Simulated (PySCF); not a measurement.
C3H4O2, SMILES O=C/C=C\O.

The structure is a stationary point at ωB97X-D3(BJ)/def2-SVP. One conformer was computed; it need not be the lowest.

Method: ωB97X-D3(BJ)/def2-SVP run with PySCF 2.14.0.

Frequencies are harmonic and unscaled.

Computed vibrational spectrum:
```
mode  ν (cm⁻¹)  IR (km/mol)  moving atoms (share of kinetic energy)
----  --------  -----------  --------------------------------------
1          293          6.6                    O 83 %, H 9 %, C 8 %
2          298          4.7                  O 37 %, C 32 %, H 31 %
3          399          6.5                          C 51 %, H 41 %
4          527         19.7                   O 51 %, C 40 %, H 9 %
5          788         33.2                          H 85 %, C 13 %
6          903         10.0                  C 74 %, H 14 %, O 12 %
7          967         87.1                          H 72 %, C 21 %
8         1028         43.8                          C 64 %, H 30 %
9         1040          6.2                          H 67 %, C 32 %
10        1065         22.1                          H 73 %, C 25 %
11        1125          6.2                  H 72 %, C 14 %, O 14 %
12        1307        150.8                          H 75 %, O 19 %
13        1411         42.0                  H 76 %, O 13 %, C 11 %
14        1425         67.3                  H 49 %, C 38 %, O 13 %
15        1504         51.4                  C 57 %, H 32 %, O 11 %
16        1680        379.0                   C 56 %, H 35 %, O 9 %
17        1780        215.6                          C 68 %, O 25 %
18        3025        106.5                           H 92 %, C 8 %
19        3162        241.3                                  H 93 %
20        3213         31.7                                  H 92 %
21        3263          0.6                           H 91 %, C 9 %
```
